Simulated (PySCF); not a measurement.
Gas-phase reaction: H₂CSiH₂ + SiH ⇌ Si₂H₅ + C

Energies from PySCF (xtb for GFN2), thermal terms from the rigid-rotor harmonic-oscillator model, ideal gas at 1 bar. † marks an energy on the PBE0/def2-TZVP geometry and frequencies; other levels use their own. MP2 freezes the core. Open shells (unrestricted): SiH (multiplicity 2), Si₂H₅ (multiplicity 2), C (multiplicity 3); the rest are closed-shell singlets. GFN2 has no spin-polarisation term. Spin-orbit splitting is ignored; it lowers the true energy and changes the entropy of SiH, C. H₂CSiH₂, Si₂H₅: computed as isolated molecules; such fragments, hydroxides, amides, oligomers or adducts are transient or little studied in the gas. MP2 isn't extrapolated to the basis-set limit.

```
level            ΔH°(298 K), kJ
---------------  --------------
BLYP/def2-TZVP†      (withheld)
GFN2-xTB                    561
MP2/def2-SVP†               374
PBE/def2-SVP         (withheld)
PBE/def2-TZVP†       (withheld)
PBE0/def2-TZVP              375
LDA/def2-TZVP†              459
```

Q: Some entries are withheld; supply them.

A: 
- BLYP/def2-TZVP†, ΔH°(298 K), kJ: 401
- PBE/def2-SVP, ΔH°(298 K), kJ: 411
- PBE/def2-TZVP†, ΔH°(298 K), kJ: 406
